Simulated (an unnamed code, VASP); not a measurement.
# Cross-check of SnGe2 between VASP and the unnamed code, part 2 of 2

One calculation is typed for both programs; each brings its own data sets. How far apart do they land? The cell is generated by rule, not measured, and may not be a known phase. The cell is taken from a series of runs on this material, whose earlier steps may have relaxed, scaled, displaced or heated it; both programs get it as it stands.

VASP 6.6.1 and the unnamed code.

So far. Step 2 (VASP: single point, PBEsol, pair 1): The run ends at a pressure of -0.06 GPa, with forces up to 0.34 eV/Å. Step 3 (unnamed code: single point, PBEsol, pair 1): The run ends at a pressure of 0.03 GPa, with forces up to 0.34 eV/Å.

The structure was built from a prototype and need not be the compound's stable phase.

## 5. The unnamed code: single point, PBEsol, pair 2

Level of this step: the unnamed code beside VASP: Kohn-Sham DFT, plane waves, PBEsol (unnamed code).

A single point takes one fixed geometry, so differences don't come from the geometry; what else differs is listed under the comparison.

The cell is taken from a series of runs on this material, whose earlier steps may have relaxed, scaled, displaced or heated it; both programs get it as it stands.

The input, input.yaml:

```yaml
crystal:
  lattice:
    - [5.9457589544, 5.9457589544, 0.0]
    - [5.9457589544, 0.0, 5.9457589544]
    - [5.9457589544, 0.0, -5.9457589544]
  atoms:
    - { symbol: Sn, position: [0.0, 0.5047335297, 0.5] }
    - { symbol: Sn, position: [0.0, -0.0047335297, 1.0] }
    - { symbol: Sn, position: [0.5, 0.2452664703, 0.75] }
    - { symbol: Sn, position: [0.5, 0.7547335297, 0.25] }
    - { symbol: Ge, position: [0.2366796554, 0.1349895019, 0.8816601723] }
    - { symbol: Ge, position: [0.2633203446, 0.6150104981, 0.3683398277] }
    - { symbol: Ge, position: [0.75, 0.1416496742, 0.875] }
    - { symbol: Ge, position: [0.75, 0.6083503258, 0.375] }
    - { symbol: Ge, position: [0.2633203446, 0.6216691573, 0.8683398277] }
    - { symbol: Ge, position: [0.2366796554, 0.1283308427, 0.3816601723] }
    - { symbol: Ge, position: [0.75, 0.1416496742, 0.375] }
    - { symbol: Ge, position: [0.75, 0.6083503258, 0.875] }
kpoints:
  mp_grid: { grid: [6, 6, 6] }
hamiltonian:
  xc: pbesol
scf:
  occupations: { method: methfessel_paxton, width: 0.2 }
output:
  forces: true
  stress: true
  eigenvalues: true
```

The run is started by

```sh
> dft run input.yaml --threads 8 --pin off --max-ram 14336MiB --backend cpu --events-out ev --progress --plain --runs-dir out
```

Numbers of over 12 decimals in the logs are rounded to 6 here.

Output:

```text
[...]
Crystal: 12 atoms, lattice volume = 420.390 Å³
Basis set: ecut = 420 eV, 8099 PW (Γ), exchange–correlation on 120×120×120 points (8 copies of the dense FFT grid, shifted against one another)
Bands: 101, of which v1, the nominal top of the filled ones, is band 84 counted from 1 (83 counted from 0)
Symmetry: 8 space group operations
[...]
k-points: 46 of 216
[...]
k-point 0: bands = [... 80 lower, 4.7702, 4.7858, 4.7940, 5.6053, 5.6304, 5.6366, 6.3158, 6.3651, ... 13 higher]
  k-point 1: bands = [... 80 lower, 4.6776, 4.6889, 4.9930, 5.2908, 5.3041, 5.6702, 5.9275, 6.2054, ... 13 higher]
  k-point 2: bands = [... 80 lower, 4.3900, 4.4578, 4.8984, 4.9837, 5.0186, 5.1088, 5.6346, 5.6757, ... 13 higher]
  k-point 45: bands = [... 80 lower, 4.1131, 4.1430, 4.3263, 4.3357, 5.2360, 5.3036, 5.6276, 5.6761, ... 13 higher]
[key lines of the parts left out:]
SCF converged after 7 iterations
Free energy (F): -57813.328613 eV
Fermi energy:    4.963205 eV
P = ⅓ Tr σ = -0.1474 GPa (-1.474 kbar)
```

It took 27 s on 8 threads of Arm Neoverse N1, shared host; peak memory 2.8 GiB.

The run ends at a pressure of -0.15 GPa, with forces up to 0.59 eV/Å.

## 6. VASP: single point, PBEsol, pair 2

The same cell, functional, mesh and smearing now go to VASP, with its own data sets.

The input, INCAR:

```
SYSTEM = SnGe2
PREC = Accurate
ENCUT = 500
EDIFF = 1E-06
NELM = 120
ISMEAR = 1
SIGMA = 0.2
LREAL = .FALSE.
ALGO = Normal
GGA = PS
NBANDS = 104
LORBIT = 11
LWAVE = .FALSE.
LCHARG = .FALSE.
ISIF = 2
LASPH = .TRUE.
GGA_COMPAT = .FALSE.
KPAR = 2
```

The input, POSCAR:

```
SnGe2
1.0
    5.9457589544      5.9457589544      0.0000000000
    5.9457589544      0.0000000000      5.9457589544
    5.9457589544      0.0000000000     -5.9457589544
Sn Ge
4 8
Direct
    0.0000000000      0.5047335297      0.5000000000
    0.0000000000      0.9952664703      0.0000000000
    0.5000000000      0.2452664703      0.7500000000
    0.5000000000      0.7547335297      0.2500000000
    0.2366796554      0.1349895019      0.8816601723
    0.2633203446      0.6150104981      0.3683398277
    0.7500000000      0.1416496742      0.8750000000
    0.7500000000      0.6083503258      0.3750000000
    0.2633203446      0.6216691573      0.8683398277
    0.2366796554      0.1283308427      0.3816601723
    0.7500000000      0.1416496742      0.3750000000
    0.7500000000      0.6083503258      0.8750000000
```

The input, KPOINTS:

```
Automatic mesh
0
Gamma
6 6 6
0 0 0
```

Potentials, in the order of the species: Sn_d and Ge_d (PBE family, release 64).

The run is started by

```sh
> mpirun -np 2 vasp_std
```

Output:

```text
[banner, memory and clock lines left out]
running    2 mpi-ranks, on    1 nodes
[...]
[... a notice as in an earlier step ...]

 LDA part: xc-table for (Slater+PW92), standard interpolation
 POSCAR, INCAR and KPOINTS ok, starting setup
[...]
entering main loop
       N       E                     dE             d eps       ncg     rms          rms(c)
DAV:   1     0.218848194564E+04    0.21885E+04   -0.75470E+04 11880   0.333E+03
DAV:   2     0.487200766296E+03   -0.17013E+04   -0.16323E+04  9568   0.104E+03
DAV:   3     0.130756163112E+02   -0.47413E+03   -0.46064E+03  9856   0.284E+02
DAV:   4    -0.407515913054E+02   -0.53827E+02   -0.52111E+02 10960   0.105E+02
[...]
DAV:  11    -0.427645309555E+02   -0.18194E-04   -0.10125E-04 13088   0.526E-02    0.129E-02
DAV:  12    -0.427645331453E+02   -0.21898E-05   -0.10937E-05 10408   0.150E-02    0.487E-03
DAV:  13    -0.427645337321E+02   -0.58677E-06   -0.15948E-06  6560   0.837E-03
   1 F= -.42764534E+02 E0= -.42758294E+02  d E =-.187205E-01
```

From OUTCAR (step 6):

```text
  Total       -0.6760216     -0.5210395     -0.6760216      0.0000000      0.0000000      0.0304069
  in kB       -2.5764355     -1.9857718     -2.5764355      0.0000000      0.0000000      0.1158859
  external PRESSURE =      -2.3795476 kB  Pullay stress =       0.0000000 kB

 POSITION                                       TOTAL-FORCE (eV/Angst)
 -----------------------------------------------------------------------------------
      5.97390      0.00000      0.02814         0.174944     -0.018862      0.174944
      5.91761      0.00000      5.91761        -0.174944     -0.018862     -0.174944
      8.89049      2.97288     -3.00102        -0.174944      0.018862     -0.174944
      8.94678      2.97288      3.00102         0.174944      0.018862      0.174944
      7.45199      1.40724     -4.43952         0.076272     -0.333095      0.076272
      7.41240      1.56564      1.46664        -0.076272      0.333095     -0.076272
     10.50407      4.45932     -4.36032         0.418407     -0.000000      0.418407
     10.30608      4.45932      1.38744        -0.418407     -0.000000     -0.418407
     10.42487      1.56564     -1.46664         0.076272      0.333095      0.076272
      4.43952      1.40724     -1.50624        -0.076272     -0.333095     -0.076272
      7.53119      4.45932     -1.38744         0.418407     -0.000000      0.418407
     13.27896      4.45932     -1.58543        -0.418407     -0.000000     -0.418407
 -----------------------------------------------------------------------------------
    total drift:                               -0.000000      0.000000      0.000000

  FREE ENERGIE OF THE ION-ELECTRON SYSTEM (eV)
  ---------------------------------------------------
  free  energy   TOTEN  =       -42.7645337321 eV

  energy  without entropy=      -42.7458131920  energy(sigma->0) =      -42.75829355

[... 2 parts as in an earlier step ...]

[... 1 further part left out ...]
[key lines of the parts left out:]
E-fermi :   2.7014
```

The run ends at a pressure of -0.24 GPa, with forces up to 0.59 eV/Å.

## 7. Differences

Both answers:

| quantity | unnamed code | VASP | difference |
| --- | --- | --- | --- |
| pressure (GPa) | -0.15 | -0.24 | +0.09 |

Forces on 7 of the 12 atoms, those with the largest forces and the largest differences (eV/Å; atoms numbered as in POSCAR):

| atom | unnamed code x, y, z | VASP x, y, z |
| --- | --- | --- |
| Ge6 | -0.076, 0.334, -0.076 | -0.076, 0.333, -0.076 |
| Ge7 | 0.419, 0.000, 0.419 | 0.418, 0.000, 0.418 |
| Ge8 | -0.419, 0.000, -0.419 | -0.418, 0.000, -0.418 |
| Ge9 | 0.076, 0.334, 0.076 | 0.076, 0.333, 0.076 |
| Ge10 | -0.076, -0.334, -0.076 | -0.076, -0.333, -0.076 |
| Ge11 | 0.419, 0.000, 0.419 | 0.418, 0.000, 0.418 |
| Ge12 | -0.419, 0.000, -0.419 | -0.418, 0.000, -0.418 |

The forces differ by 0.7 meV/Å r.m.s., which is 0.3 % of the r.m.s. force of 0.244 eV/Å (both taken over all components).

## 8. VASP: single point, PBEsol, pair 3

A single point takes one fixed geometry, so differences don't come from the geometry; what else differs is listed under the comparison.

INCAR is that of step 6.

The input, POSCAR:

```
SnGe2
1.0
    5.9457589544      5.9457589544      0.0000000000
    5.9457589544      0.0000000000      5.9457589544
    5.9457589544      0.0000000000     -5.9457589544
Sn Ge
4 8
Direct
    0.0000000000      0.5074384038      0.5000000000
    0.0000000000      0.9925615962      0.0000000000
    0.5000000000      0.2425615962      0.7500000000
    0.5000000000      0.7574384038      0.2500000000
    0.2290680299      0.1406977887      0.8854659850
    0.2709319701      0.6093022113      0.3645340150
    0.7500000000      0.1511637737      0.8750000000
    0.7500000000      0.5988362263      0.3750000000
    0.2709319701      0.6197658186      0.8645340150
    0.2290680299      0.1302341814      0.3854659850
    0.7500000000      0.1511637737      0.3750000000
    0.7500000000      0.5988362263      0.8750000000
```

KPOINTS is that of step 6.

The run is started by

```sh
> mpirun -np 2 vasp_std
```

Output:

```text
[... set-up lines as in an earlier step ...]
 entering main loop
       N       E                     dE             d eps       ncg     rms          rms(c)
DAV:   1     0.218666330434E+04    0.21867E+04   -0.75535E+04 11920   0.333E+03
DAV:   2     0.487518202487E+03   -0.16991E+04   -0.16296E+04  9568   0.104E+03
DAV:   3     0.124766871648E+02   -0.47504E+03   -0.46057E+03  9944   0.284E+02
DAV:   4    -0.411755168579E+02   -0.53652E+02   -0.52145E+02 10896   0.105E+02
[...]
DAV:  11    -0.431197729121E+02   -0.15668E-04   -0.11358E-04 12008   0.565E-02    0.127E-02
DAV:  12    -0.431197754320E+02   -0.25199E-05   -0.13541E-05 10072   0.304E-02    0.534E-03
DAV:  13    -0.431197761036E+02   -0.67159E-06   -0.22702E-06  7232   0.123E-02
   1 F= -.43119776E+02 E0= -.43114131E+02  d E =-.169360E-01
```

From OUTCAR (step 8):

```text
  Total       -1.6610558     -1.2835096     -1.6610558      0.0000000     -0.0000000      0.0909221
  in kB       -6.3305713     -4.8916773     -6.3305713      0.0000000     -0.0000000      0.3465198
  external PRESSURE =      -5.8509400 kB  Pullay stress =       0.0000000 kB

 POSITION                                       TOTAL-FORCE (eV/Angst)
 -----------------------------------------------------------------------------------
      5.98999      0.00000      0.04423         0.259709     -0.040369      0.259709
      5.90153      0.00000      5.90153        -0.259709     -0.040369     -0.259709
      8.87441      2.97288     -3.01711        -0.259709      0.040369     -0.259709
      8.96287      2.97288      3.01711         0.259709      0.040369      0.259709
      7.46331      1.36198     -4.42821         0.125125     -0.512056      0.125125
      7.40109      1.61090      1.45533        -0.125125      0.512056     -0.125125
     10.56064      4.45932     -4.30376         0.641995     -0.000000      0.641995
     10.24951      4.45932      1.33088        -0.641995     -0.000000     -0.641995
     10.43619      1.61090     -1.45533         0.125125      0.512056      0.125125
      4.42821      1.36198     -1.51755        -0.125125     -0.512056     -0.125125
      7.58776      4.45932     -1.33088         0.641995     -0.000000      0.641995
     13.22239      4.45932     -1.64200        -0.641995     -0.000000     -0.641995
 -----------------------------------------------------------------------------------
    total drift:                               -0.000000     -0.000000      0.000000

  FREE ENERGIE OF THE ION-ELECTRON SYSTEM (eV)
  ---------------------------------------------------
  free  energy   TOTEN  =       -43.1197761036 eV

  energy  without entropy=      -43.1028401438  energy(sigma->0) =      -43.11413078

[... 2 parts as in an earlier step ...]

[... 1 further part left out ...]
[key lines of the parts left out:]
E-fermi :   2.6889
```

The run ends at a pressure of -0.59 GPa, with forces up to 0.91 eV/Å.

## 9. The unnamed code: single point, PBEsol, pair 3

The same cell, functional, mesh and smearing now go to the unnamed code, which takes its cutoff from its data sets.

The cell is taken from a series of runs on this material, whose earlier steps may have relaxed, scaled, displaced or heated it; both programs get it as it stands.

The input, input.yaml:

```yaml
crystal:
  lattice:
    - [5.9457589544, 5.9457589544, 0.0]
    - [5.9457589544, 0.0, 5.9457589544]
    - [5.9457589544, 0.0, -5.9457589544]
  atoms:
    - { symbol: Sn, position: [0.0, 0.5074384038, 0.5] }
    - { symbol: Sn, position: [0.0, -0.0074384038, 1.0] }
    - { symbol: Sn, position: [0.5, 0.2425615962, 0.75] }
    - { symbol: Sn, position: [0.5, 0.7574384038, 0.25] }
    - { symbol: Ge, position: [0.2290680299, 0.1406977887, 0.885465985] }
    - { symbol: Ge, position: [0.2709319701, 0.6093022113, 0.364534015] }
    - { symbol: Ge, position: [0.75, 0.1511637737, 0.875] }
    - { symbol: Ge, position: [0.75, 0.5988362263, 0.375] }
    - { symbol: Ge, position: [0.2709319701, 0.6197658186, 0.864534015] }
    - { symbol: Ge, position: [0.2290680299, 0.1302341814, 0.385465985] }
    - { symbol: Ge, position: [0.75, 0.1511637737, 0.375] }
    - { symbol: Ge, position: [0.75, 0.5988362263, 0.875] }
kpoints:
  mp_grid: { grid: [6, 6, 6] }
hamiltonian:
  xc: pbesol
scf:
  occupations: { method: methfessel_paxton, width: 0.2 }
output:
  forces: true
  stress: true
  eigenvalues: true
```

The run is started by

```sh
> dft run input.yaml --threads 8 --pin off --max-ram 14336MiB --backend cpu --events-out ev --progress --plain --runs-dir out
```

Output:

```text
[...]
Crystal: 12 atoms, lattice volume = 420.390 Å³
Basis set: ecut = 420 eV, 8099 PW (Γ), exchange–correlation on 120×120×120 points (8 copies of the dense FFT grid, shifted against one another)
Bands: 101, of which v1, the nominal top of the filled ones, is band 84 counted from 1 (83 counted from 0)
Symmetry: 8 space group operations
[...]
k-points: 46 of 216
[...]
k-point 0: bands = [... 80 lower, 4.7737, 4.8090, 4.8308, 5.5620, 5.6262, 5.6377, 6.2519, 6.2984, ... 13 higher]
  k-point 1: bands = [... 80 lower, 4.6907, 4.7155, 5.0177, 5.2635, 5.2948, 5.6443, 5.8886, 6.2062, ... 13 higher]
  k-point 2: bands = [... 80 lower, 4.4018, 4.5335, 4.8808, 4.9458, 5.0008, 5.1529, 5.6108, 5.7058, ... 13 higher]
  k-point 45: bands = [... 80 lower, 4.0511, 4.1323, 4.3456, 4.3635, 5.2290, 5.3814, 5.6074, 5.7327, ... 13 higher]
[key lines of the parts left out:]
SCF converged after 8 iterations
Free energy (F): -57813.684241 eV
Fermi energy:    4.950694 eV
P = ⅓ Tr σ = -0.4900 GPa (-4.900 kbar)
```

The job ended after 29 s (8 threads of Arm Neoverse N1, shared host; peak memory 2.8 GiB).

The run ends at a pressure of -0.49 GPa, with forces up to 0.91 eV/Å.

## 10. Differences

Both answers:

| quantity | unnamed code | VASP | difference |
| --- | --- | --- | --- |
| pressure (GPa) | -0.49 | -0.59 | +0.10 |

Forces on 7 of the 12 atoms, those with the largest forces and the largest differences (eV/Å; atoms numbered as in POSCAR):

| atom | unnamed code x, y, z | VASP x, y, z |
| --- | --- | --- |
| Ge6 | -0.124, 0.514, -0.124 | -0.125, 0.512, -0.125 |
| Ge7 | 0.643, 0.000, 0.643 | 0.642, 0.000, 0.642 |
| Ge8 | -0.643, 0.000, -0.643 | -0.642, 0.000, -0.642 |
| Ge9 | 0.124, 0.514, 0.124 | 0.125, 0.512, 0.125 |
| Ge10 | -0.124, -0.514, -0.124 | -0.125, -0.512, -0.125 |
| Ge11 | 0.643, 0.000, 0.643 | 0.642, 0.000, 0.642 |
| Ge12 | -0.643, 0.000, -0.643 | -0.642, 0.000, -0.642 |

The forces differ by 1.0 meV/Å r.m.s., which is 0.3 % of the r.m.s. force of 0.373 eV/Å (both taken over all components).

## 11. Outcome

```yaml
r_m_s_force_difference_single_point_pbesol_pair_1: 0.48 meV/Å
r_m_s_force_difference_single_point_pbesol_pair_2: 0.28 % of the r.m.s. force
r_m_s_force_difference_single_point_pbesol_pair_3: 0.27 % of the r.m.s. force
```

The r.m.s. force difference is 0.28 % of the r.m.s. force (single point, PBEsol, pair 2), within the 3 % picked in this series as the mark of a large difference. How closely two codes agree says nothing of how well the functional describes the real material.

[Lines on the potential files, build, host, timing and source positions are cut from VASP's logs without a mark.]

[Logs are printed without paths, hosts, clocks, repeated set-up lines and the standing remarks that a program may print on its own settings, such as how far it seeks lower states.]

[Hosts, paths, dates, database ids (printed as entryN), source tags and the programs' standing remarks are cut or masked in the printed files.]

[VASP runs that did not converge can be left out without a line of their own.]
